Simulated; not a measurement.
# Deformation potentials of P (puckered monolayer) by GW

Does the cheap functional get the change of gap under strain right for P (puckered monolayer)?

Main program and level: unnamed code; a semilocal functional, HSE06 and G0W0, plane waves, PAW.

## Step 1: Set-up

The cell holds 4 atoms: 4 P. Cell: a = 4.625 Å, b = 3.304 Å, c = 27.400 Å, α = 90.0°, β = 90.0°, γ = 90.0°. Vacuum lies along c.

The start is a generated structure, not a measured one. The default PAW set here is soft_2. Its files were made with PBE. The Coulomb interaction is cut off across the vacuum.

## Step 2: Unstrained: relaxing the ions

Gaps follow bond lengths, so the structure is brought to rest first.

This step: DFT, PBE, plane waves, PAW.

input.yaml reads:

```yaml
crystal:
  lattice:
    - [4.625314468, 0.0, 0.0]
    - [0.0, 3.3039496056, 0.0]
    - [0.0, 0.0, 27.4]
  atoms:
    - { symbol: P, position: [0.0888567568, 0.0, 0.5384410154] }
    - { symbol: P, position: [0.4111432432, 0.5, 0.5384410154] }
    - { symbol: P, position: [0.5888567568, 0.5, 0.4615589846] }
    - { symbol: P, position: [0.9111432432, 0.0, 0.4615589846] }
  periodic: [true, true, false]
kpoints:
  mp_grid: { grid: [4, 6, 1] }
hamiltonian:
  xc: pbe
scf:
  occupations: { method: fermi_dirac, width: 0.02 }
relax:
  f_tol: 0.01
output:
  write_density: true
  write_potential: true
  elf: true
  volumetric_format: npy
```

Command:

```console
dft run input.yaml --threads 3 --pin off --max-ram 92160MiB --backend cuda --events-out ev --progress --plain --runs-dir out --devices 1 --max-vram 13GiB  # rebuilt from the run's record
```

Numbers of over 12 decimals in the logs are rounded to 6 here.

Output:

```text
GPUs: using 1 of 1 available (devices: 1).
Engine: dft, x86_64-unknown-linux-gnu
Pseudopotentials: kind: paw
Pseudopotential: P, paw, valence charge 5, recommended cutoff 420 eV (normal), P.paw
Functional definition: PBE
  parameter kappa = 0.804
  parameter beta = 0.066725
  exchange = pbe_x(kappa = kappa, mu = beta*pi^2/3)
  correlation = pbe_c(beta = beta)
device memory: the entry about to start is reckoned to put 1.5 GiB on a device that reports 48.0 GiB free (of which the cap on the GPU budget leaves the run 13.0 GiB)
GPU FFT provider: cuFFT
GPU libraries: cuBLAS 13.8.2, cuFFT 12.4.0, cuSOLVER 12.3.4
Crystal: 4 atoms, lattice volume = 418.721 Å³
Basis set: ecut = 420 eV, 8259 PW (Γ), exchange–correlation on 64×48×384 points (8 copies of the dense FFT grid, shifted against one another)
Bands: 14, of which v1, the nominal top of the filled ones, is band 10 counted from 1 (9 counted from 0)
Symmetry: 8 space group operations
Space group: Pmna (ITA 53), of the structure as read, at distance tolerance 7.5e-5 Å
k-points: 12 of 24
Non-local potential: P, projectors of the file, l = 0: 2, l = 1: 2, l = 2: 2
PAW form: soft (Blöchl's): semilocal exchange-correlation on the pseudo side does not see the compensation charge
PAW one-centre angular grid: P, 110 points (default); XC on 64 Gauss nodes
Initial density: superposition of atomic densities (neutral atoms: chi_scale 0, normalization atom), corrected by the library's trained network
Initial wavefunctions: pseudopotential atomic-orbital guess
GPU buffer pool allocated for 147456 grid points (all kernels)
GPU transforms: local potential and band sums: pruned to the plane-wave sphere, on 32×24×192
Functional: x = pbe(κ = 0.804, μ = 0.219515), c = pbe(β = 0.066725)
SCF iter   1: F=—  HF=-3022.637467 eV  |F-HF|=—  |Δ(HF+E_count)|=         —  Δρ=1.09e-3  dr2=7.93e-3  ethr=1.77e-3  ⟨swp⟩=11.8  Hψ=1732  notcnv=0
preconditioner: auto → Resta (q_TF=auto, 1.643 Å⁻¹)  ε∞=1.9  [insulator: Δε(μ)=0.903 eV  Ē_g=8.762 eV  σ=0.020 eV  W_gap=1.00  n_scr=32 (ndim 8)  ℏωp=8.1 eV  f_vac=0.757  D(μ)=0.00/eV (n_scr^D=0)  ε∞_Penn≈1.9  vacuum switching on, ρ_ref=5.6e-3 e/Å³]
SCF iter   2: F=—  HF=-3022.636047 eV  |F-HF|=—  |Δ(HF+E_count)|=   1.42e-3  Δρ=4.51e-4  dr2=6.55e-4  ethr=3.96e-5  ⟨swp⟩=3.9  Hψ=589  notcnv=0
SCF iter   3: F=—  HF=-3022.636097 eV  |F-HF|=—  |Δ(HF+E_count)|=   5.06e-5  Δρ=2.05e-4  dr2=1.19e-4  ethr=3.27e-6  ⟨swp⟩=2.9  Hψ=348  notcnv=0
SCF iter   4: F=—  HF=-3022.636171 eV  |F-HF|=—  |Δ(HF+E_count)|=   7.42e-5  Δρ=3.75e-5  dr2=5.87e-6  ethr=5.94e-7  ⟨swp⟩=2.8  Hψ=323  notcnv=0
iter 5 did not close the SCF: its close was put off for the readings that it lacked (scf_convergence_deferred on its scf_iter line)
SCF iter   5: F=-3022.636178 eV  HF=-3022.636177 eV  |F-HF|=5.33e-7  |Δ(HF+E_count)|=   5.87e-6  Δρ=8.62e-6  dr2=1.98e-7  ethr=2.93e-8  ⟨swp⟩=3.2  Hψ=355  notcnv=0
SCF iter   6: F=-3022.636178 eV  HF=-3022.636178 eV  |F-HF|=3.47e-9  |Δ(HF+E_count)|=   5.66e-7  Δρ=1.05e-6  dr2=7.38e-9  ethr=9.92e-10  ⟨swp⟩=11.2  Hψ=1736  notcnv=0
SCF 1 converged in 6 iterations: F = -3022.636178 eV  dr2 = 7.38e-9
[...]
relax step   1: F+E_penalty+E_count = -3022.63617793 eV  Δ(F+E_penalty+E_count) = +0.000e0 eV  max|allowed force component| = 2.484e-2 eV/Å  Δτ_max = 0.0000 Å  (6 SCF iters, dr2 threshold 2.50e-6 eV, accepted)
[...]
relax step   2: F+E_penalty+E_count = -3022.63625864 eV  Δ(F+E_penalty+E_count) = -8.071e-5 eV  max|allowed force component| = 1.115e-2 eV/Å  Δτ_max = 0.0009 Å  (3 SCF iters, accepted)
[...]
relax step   3: F+E_penalty+E_count = -3022.63628051 eV  Δ(F+E_penalty+E_count) = -2.187e-5 eV  max|allowed force component| = 8.733e-5 eV/Å  Δτ_max = 0.0007 Å  (3 SCF iters, accepted)
device memory: the entry about to start is reckoned to put 1.4 GiB on a device that reports 47.9 GiB free (of which the cap on the GPU budget leaves the run 13.0 GiB)
NSCF: frozen V_eff on 12 k-points, pencils in batches of 32, up to order 56
[...]
SCF converged after 3 iterations
Free energy (F): -3022.636281 eV
Harris-Foulkes:  -3022.636281 eV  (|F-HF|=7.53e-9)
Internal energy: -3022.636281 eV  (E = F + TS)
E sigma→0 (E₀):  -3022.636281 eV
Fermi energy:    -4.586692 eV
--- Per-component energies (eV) ---
  E_band       = -223.258891
  E_kinetic    = 278.662538
  E_local      = -13234.139125  (includes V_loc(G=0)·N_el)
  E_nonlocal   = 135.551392
  E_hartree    = 6433.717574
  E_xc         = -244.242161
  E_vxc        = -240.665700  (∫ρ·V_xc dr)
  E_paw        = -2277.296322  (= ΣΔE_a)
  E_vpaw       = -30.099003  (= ΣTr[D̂ρ^β])
  E_aug_tail   = 0.000013  (compensation charges beyond the density's cutoff)
  E_ewald      = 5885.109811
  E_smearing   = -0.000000  (= −TS)
  E_closure    = 0.000000  (closes the sum)
  Σ components = -3022.636281   (vs F -3022.636281, Δ=0.00e0)
--- Forces (eV/Å), atoms counted from 1 ---
  atom   1  P      0.00008733    -0.00000000     0.00005249
  atom   2  P     -0.00008733     0.00000000     0.00005249
  atom   3  P      0.00008733    -0.00000000    -0.00005249
  atom   4  P     -0.00008733     0.00000000    -0.00005249
  max |Σ_I F_I| component: 4.16e-17 eV/Å
--- Band table (eV; the first three rows and the last of 12) ---
  k-point 0: bands = [... 6 lower, -8.3583, -6.7712, -6.6840, -5.0482, -4.1252, -3.4111, -2.3941, -1.7661]
  k-point 1: bands = [... 6 lower, -9.2377, -7.9573, -6.5910, -5.1751, -3.8214, -3.0974, -1.1182, -0.8495]
  k-point 2: bands = [... 6 lower, -8.4671, -7.9546, -6.8919, -5.9297, -3.9204, -3.1558, -2.7654, -2.3106]
  k-point 11: bands = [... 6 lower, -9.5966, -9.5966, -6.1405, -6.1405, -2.6512, -2.6512, -1.2526, -1.2526]
--- Relaxed structure (3 steps of the walk, 3 accepted, 0 SCFs on fresh bases) ---
  F+E_penalty+E_count = -3022.63628051 eV   max|allowed force component| = 8.733e-5 eV/Å
  cell:  # Å, volume = 418.7215 Å³
    - [4.625314468, 0.0, 0.0]
    - [0.0, 3.3039496056, 0.0]
    - [0.0, 0.0, 27.4]
  atoms:
    - { symbol: P, position: [0.088703, 0, 0.538388] }
    - { symbol: P, position: [0.411297, 0.5, 0.538388] }
    - { symbol: P, position: [0.588703, 0.5, 0.461612] }
    - { symbol: P, position: [0.911297, 0, 0.461612] }
```

It took 4.8 s on 1 × NVIDIA H100 80GB HBM3 (shared by 6 runs) with 3 threads of AMD EPYC 7R13 (Zen 3), shared host; peak memory 1 GiB.

Hardly anything moved in the relaxation; the energy changed by under 0.2 meV an atom.

## Step 3: Unstrained: PBE

input.yaml reads:

```yaml
crystal:
  lattice:
    - [4.625314468, 0.0, 0.0]
    - [0.0, 3.3039496056, 0.0]
    - [0.0, 0.0, 27.4]
  atoms:
    - { symbol: P, position: [0.0887029932, 0.0, 0.5383876146] }
    - { symbol: P, position: [0.4112970068, 0.5, 0.5383876146] }
    - { symbol: P, position: [0.5887029932, 0.5, 0.4616123854] }
    - { symbol: P, position: [0.9112970068, 0.0, 0.4616123854] }
  periodic: [true, true, false]
kpoints:
  mp_grid: { grid: [4, 6, 1] }
  band_path:
    path: [[0.0, 0.0, 0.0], [0.5, 0.0, 0.0], [0.5, 0.5, 0.0], [0.0, 0.5, 0.0]]
    npoints: 1
hamiltonian:
  xc: pbe
scf:
  occupations: { method: fermi_dirac, width: 0.02 }
  n_extra_bands: 5
output:
  eigenvalues: true
  forces: true
  stress: true
  write_density: true
  write_potential: true
  elf: true
  volumetric_format: npy
```

Output:

```text
[...]
GPUs: using 1 of 1 available (devices: 1).
[...]
GPU FFT provider: cuFFT
GPU libraries: cuBLAS 13.8.2, cuFFT 12.4.0, cuSOLVER 12.3.4
Crystal: 4 atoms, lattice volume = 418.721 Å³
Basis set: ecut = 420 eV, 8259 PW (Γ), exchange–correlation on 64×48×384 points (8 copies of the dense FFT grid, shifted against one another)
Bands: 15, of which v1, the nominal top of the filled ones, is band 10 counted from 1 (9 counted from 0)
Symmetry: 8 space group operations
[...]
k-points: 12 of 24
[...]
GPU buffer pool allocated for 147456 grid points (all kernels)
[...]
SCF iter   1: F=—  HF=-3022.637318 eV  |F-HF|=—  |Δ(HF+E_count)|=         —  Δρ=1.10e-3  dr2=8.11e-3  ethr=1.77e-3  ⟨swp⟩=11.9  Hψ=1877  notcnv=0
[...]
SCF iter   6: F=-3022.636281 eV  HF=-3022.636281 eV  |F-HF|=5.09e-9  |Δ(HF+E_count)|=   5.39e-7  Δρ=1.38e-6  dr2=1.42e-8  ethr=5.00e-10  ⟨swp⟩=17.6  Hψ=1993  notcnv=0
SCF 1 converged in 6 iterations: F = -3022.636281 eV  dr2 = 1.42e-8
[...]
concurrent solve slots: 2 of 3 are kept, ahead of what memory takes: no pass of the eigensolver takes more rounds on 2
[...]
NSCF: frozen V_eff on 4 k-points
SCF converged after 6 iterations
Free energy (F): -3022.636281 eV
[...]
Internal energy: -3022.636281 eV  (E = F + TS)
E sigma→0 (E₀):  -3022.636281 eV
Fermi energy:    -4.586812 eV
[...]
--- Forces (eV/Å), atoms counted from 1 ---
  atom   1  P      0.00009653    -0.00000000     0.00005159
  atom   2  P     -0.00009653     0.00000000     0.00005159
  atom   3  P      0.00009653    -0.00000000    -0.00005159
  atom   4  P     -0.00009653     0.00000000    -0.00005159
  max |Σ_I F_I| component: 1.36e-20 eV/Å
--- 2D stress c σ (N/m, compression-positive) ---
        0.005793      -0.000000       0.000000
       -0.000000       0.199551       0.000000
        0.000000       0.000000       0.000000
  P = ½ c Tr σ = 0.1027 N/m
--- Band table (eV; the first three rows and the last of 12) ---
  k-point 0: bands = [... 6 lower, -8.3584, -6.7713, -6.6841, -5.0483, -4.1254, -3.4113, -2.3942, -1.7662, ... 1 higher]
  k-point 1: bands = [... 6 lower, -9.2378, -7.9574, -6.5911, -5.1752, -3.8215, -3.0975, -1.1183 (-1.1183°), -0.8496, ... 1 higher]
  k-point 2: bands = [... 6 lower, -8.4672, -7.9547, -6.8920, -5.9299, -3.9205, -3.1560, -2.7655, -2.3108, ... 1 higher]
  k-point 11: bands = [... 6 lower, -9.5967, -9.5967, -6.1407, -6.1407, -2.6514, -2.6514, -1.2527, -1.2527, ... 1 higher]
  ° read free of the cell's end (the report's vacuum.weakly_bound_levels)
```

Run time: 4 s. Hardware: 1 × NVIDIA H100 80GB HBM3 (shared by 6 runs) with 3 threads; peak memory 1.1 GiB.

This step gave:

- gap: 0.9230 eV
- valence top at: Γ
- conduction bottom at: Γ
- least direct gap: 0.9230 eV
- cell height: 27.4 Å
- thickness between outer atoms: 2.104 Å
- ionisation potential (top face): 5.048 eV
- electron affinity (top face): 4.125 eV

The gap is direct, at Γ.

## Step 4: Unstrained: G0W0

G0W0 replaces the xc potential by the self-energy, built once from these orbitals. Only a window of levels is corrected, while the sums run over the empty bands that the input names.

This step: G0W0 on PBE, plane waves, PAW.

input.yaml, the sections that differ from step 3:

```yaml
kpoints:
  mp_grid: { grid: [4, 6, 1] }
scf:
  occupations: { method: fixed }
gw:
  n_empty_bands: 556
  ecut_chi: 70.0
  qp_bands: [v2, c2]
  qp_kpoints: band_edges
  screening: { model: contour_deformation }
# crystal, hamiltonian: as in step 3
# output: removed
```

Output:

```text
GPUs: using 1 of 1 available (devices: 1).
[...]
GPU FFT provider: cuFFT
GPU libraries: cuBLAS 13.8.2, cuFFT 12.4.0, cuSOLVER 12.3.4
Crystal: 4 atoms, lattice volume = 418.721 Å³
Basis set: ecut = 420 eV, 8259 PW (Γ)
Bands: 14, of which v1, the nominal top of the filled ones, is band 10 counted from 1 (9 counted from 0)
Symmetry: 8 space group operations
[...]
k-points: 12 of 24
[...]
GPU buffer pool allocated for 147456 grid points (all kernels)
[...]
SCF iter   1: F=—  HF=-3022.637376 eV  |F-HF|=—  |Δ(HF+E_count)|=         —  Δρ=1.07e-3  dr2=7.17e-3  ethr=1.77e-3  ⟨swp⟩=6.9  Hψ=1218  notcnv=0  defer=23
[...]
SCF iter   6: F=-3022.636312 eV  HF=-3022.636312 eV  |F-HF|=9.36e-10  |Δ(HF+E_count)|=   4.78e-7  Δρ=6.81e-7  dr2=2.68e-9  ethr=5.00e-10  ⟨swp⟩=11.5  Hψ=1030  notcnv=0
SCF 1 converged in 6 iterations: F = -3022.636312 eV  dr2 = 2.68e-9
[...]
NSCF: frozen V_eff on 12 k-points, pencils in batches of 32, up to order 56
[...]
G₀W₀ screening: q 1/12
[... further progress lines ...]
SCF converged after 6 iterations
Free energy (F): -3022.636312 eV
[...]
Internal energy: -3022.636312 eV  (E = F + TS)
E sigma→0 (E₀):  -3022.636312 eV
Fermi energy:    -5.048206 eV
[...]
--- Band table (eV; the first three rows and the last of 12) ---
  k-point 0: bands = [... 6 lower, -8.3583, -6.7712, -6.6840, -5.0482, -4.1252, -3.4111, -2.3941, -1.7661]
  k-point 1: bands = [... 6 lower, -9.2376, -7.9573, -6.5910, -5.1751, -3.8214, -3.0973, -1.1181, -0.8494]
  k-point 2: bands = [... 6 lower, -8.4671, -7.9546, -6.8919, -5.9297, -3.9203, -3.1558, -2.7654, -2.3106]
  k-point 11: bands = [... 6 lower, -9.5966, -9.5966, -6.1405, -6.1405, -2.6512, -2.6512, -1.2525, -1.2525]
--- G₀W₀: contour deformation, 7 samples at zero and on the imaginary axis and 1 off it, 24 q-points, 556 empty bands' worth ---
  eigenvalues of the whole cell's RPA ε∞ on this k-mesh (on a slab, of 1 + 4πα/V) = 1.1575, 3.1553, 5.5808; static W/v taken at q = 0 is 0.457850
  gw.qp_kpoints: band_edges: 7 of 12 stored k-points solved, in 1 pass; an edge of the gap read off the rows below is read off those points alone
    valence top: of the k-points left out ik 4 came nearest to being solved in a further pass, in band 10 (counted from 1, as in the quasiparticle table): it holds the edge there only if its correction is more favourable than any solved in that band by at least 0.705 eV; those differ by 0.080 eV
    conduction bottom: of the k-points left out ik 7 came nearest to being solved in a further pass, in band 11 (counted from 1, as in the quasiparticle table): it holds the edge there only if its correction is more favourable than any solved in that band by at least 0.707 eV; those differ by 0.167 eV
    ik  band        ε_KS         Σx   Σc(E_QP)       V_xc       Z   E_QP_lin       E_QP  E_QP is
     0     9     -6.6840   -14.5568     1.8950   -12.1647  0.6697    -7.2088    -7.1810  root
     0    10     -5.0482   -15.1985     1.1668   -13.6613  0.6892    -5.4309    -5.4185  root
     0    11     -4.1252    -7.7023    -3.2878   -11.4192  0.7036    -3.6784    -3.6961  root
     0    12     -3.4111    -7.8347    -4.0257   -12.3846  0.7031    -2.8557    -2.8868  root
     1     9     -6.5910   -14.8453     1.8622   -12.4993  0.6740    -7.1010    -7.0748  root
     1    10     -5.1751   -15.5652     1.2553   -13.9461  0.6870    -5.5507    -5.5389  root
     1    11     -3.8214    -7.6917    -3.4256   -11.5650  0.7017    -3.3541    -3.3737  root
     1    12     -3.0973    -8.3086    -3.9423   -12.7807  0.6930    -2.5362    -2.5677  root
[...]
11     9     -6.1405   -15.4190     1.7363   -13.2390  0.6752    -6.6038    -6.5843  root
    11    10     -6.1405   -15.4190     1.7363   -13.2390  0.6752    -6.6038    -6.5843  root
    11    11     -2.6512    -7.6384    -3.9361   -12.0737  0.6934    -2.1234    -2.1521  root
    11    12     -2.6512    -7.6384    -3.9361   -12.0737  0.6934    -2.1234    -2.1521  root
```

Elapsed: 22 s, on 1 × NVIDIA H100 80GB HBM3 (shared by 6 runs) with 3 threads; peak memory 2.7 GiB; 40 s of CPU time.

Numbers from this step:

```
bands summed                                 : 566
plane waves in the screening matrix          : 555
q-points in the mesh                         : 24
G0W0 gap on the mesh                         : 1.722 eV
k of the valence top                         : 0, 0, 0
k of the conduction bottom                   : 0, 0, 0
starting gap on the mesh                     : 0.9230 eV
Z at the valence top                         : 0.6892
Z at the conduction bottom                   : 0.7036
least direct G0W0 gap on the computed points : 1.722 eV
```

The gap on the mesh goes from 0.92 eV to 1.72 eV, a correction of +0.80 eV. Between the two edge states, bare exchange in place of the xc potential would open the gap by 5.25 eV, and correlation takes back 4.45 eV.

## Step 5: Unstrained: excitons

Light makes an electron and a hole together. The Bethe-Salpeter equation adds their screened attraction and their exchange, in a window of bands around the gap. The screening is rebuilt for this mesh, statically, with 196 empty bands and 90 eV, which need not match the G0W0 run that gave the shift.

This step: Bethe-Salpeter equation with static RPA screening on PBE, plane waves, PAW.

input.yaml, the sections that differ from step 4:

```yaml
kpoints:
  mp_grid: { grid: [6, 10, 1] }
gw:
  n_empty_bands: 196
  ecut_chi: 90
  qp_bands: [v1, c1]
  qp_kpoints: []
  bse:
    transition_bands: [v2, c4]
    qp_source: scissors
    spin: singlet
    broadening: 0.05
    e_max: 4
    de: 0.05
    n_excitons: 12
    scissors: 0.799
# crystal, hamiltonian, scf: as in step 4
```

Output:

```text
GPUs: using 1 of 1 available (devices: 1).
[...]
GPU FFT provider: cuFFT
GPU libraries: cuBLAS 13.8.2, cuFFT 12.4.0, cuSOLVER 12.3.4
Crystal: 4 atoms, lattice volume = 418.721 Å³
Basis set: ecut = 420 eV, 8259 PW (Γ)
Bands: 14, of which v1, the nominal top of the filled ones, is band 10 counted from 1 (9 counted from 0)
Symmetry: 8 space group operations
[...]
k-points: 24 of 60
[...]
GPU buffer pool allocated for 147456 grid points (all kernels)
[...]
SCF iter   1: F=—  HF=-3022.655192 eV  |F-HF|=—  |Δ(HF+E_count)|=         —  Δρ=1.11e-3  dr2=7.39e-3  ethr=1.77e-3  ⟨swp⟩=7.1  Hψ=2466  notcnv=0  defer=44
[...]
SCF iter   6: F=-3022.654160 eV  HF=-3022.654160 eV  |F-HF|=8.60e-10  |Δ(HF+E_count)|=   4.07e-7  Δρ=7.05e-7  dr2=2.65e-9  ethr=5.00e-10  ⟨swp⟩=10.5  Hψ=2090  notcnv=0
SCF 1 converged in 6 iterations: F = -3022.654160 eV  dr2 = 2.65e-9
[...]
k-point 2: bands = [... 6 lower, -9.1206, -8.0970, -6.5900, -5.2725, -3.6966, -3.4250, -1.0651, -0.9444]
  k-point 23: bands = [... 6 lower, -9.6024, -9.6024, -6.1462, -6.1462, -2.6557, -2.6557, -1.2582, -1.2582]
--- G₀W₀: static screening alone, 60 q-points, 196 empty bands' worth ---
[...]
no quasiparticle row is asked (gw.qp_kpoints: []): no self-energy is formed
--- BSE, the full Hamiltonian: transition bands 9..14 (1-based), QP source scissors Δ = 0.7990 eV, η = 0.0500 eV ---
  direct gap over the transition bands E_g = 1.7236 eV
  independent-particle ε₂ (isotropic): the first peak in photon energy that reaches 0.5 of the largest value on the photon grid stands at 1.7500 eV
  singlet: D = 480 transitions (at most N_k N_v N_c = 60·2·4), matrices of 0.46 MB by symmetry, their asymmetry as assembled 2.35e-18
    solver: dense (480 poles)
    ε₂ (isotropic): the first peak in photon energy that reaches 0.5 of the largest value on the photon grid stands at 1.0500 eV
    lowest excitons Ω (binding E_g − Ω): Ω1 = 1.0405 eV (0.6831 eV) Ω2 = 1.2592 eV (0.4644 eV) Ω3 = 1.3104 eV (0.4132 eV)
[key lines of the parts left out:]
SCF converged after 6 iterations
Free energy (F): -3022.654160 eV
Fermi energy:    -5.054194 eV
```

Elapsed: 20 s, on 1 × NVIDIA H100 80GB HBM3 (shared by 6 runs) with 3 threads; peak memory 2.5 GiB.

Numbers from this step:

```yaml
lowest_singlet_exciton: 1.041 eV
binding_of_the_lowest_state_below_the_direct_gap: 0.6831 eV
first_strong_exciton_over_a_fiftieth_of_the_strongest_listed: 1.041 eV
direct_gap_of_the_transition_levels: 1.724 eV
transitions_in_the_window: 480
```

The lowest singlet stands at 1.041 eV, 0.683 eV under the least direct gap on its mesh.

(Part 1 of 4 ends here.)

[Paths, hosts, dates, memory and timing lines, banners, echoed tables and standing remarks are left out of the program output.]

[Logs are printed without paths, hosts, clocks, repeated set-up lines and the standing remarks that a program may print on its own settings, such as how far it seeks lower states.]

[Runs of the session that timed out or met a known fault of the program may be left out.]

[Cells called generated may have been cut or substituted from an entry of the Crystallography Open Database or the Materials Project.]

[Hosts, paths, dates, database ids (printed as entryN), source tags and the programs' standing remarks are cut or masked in the printed files.]
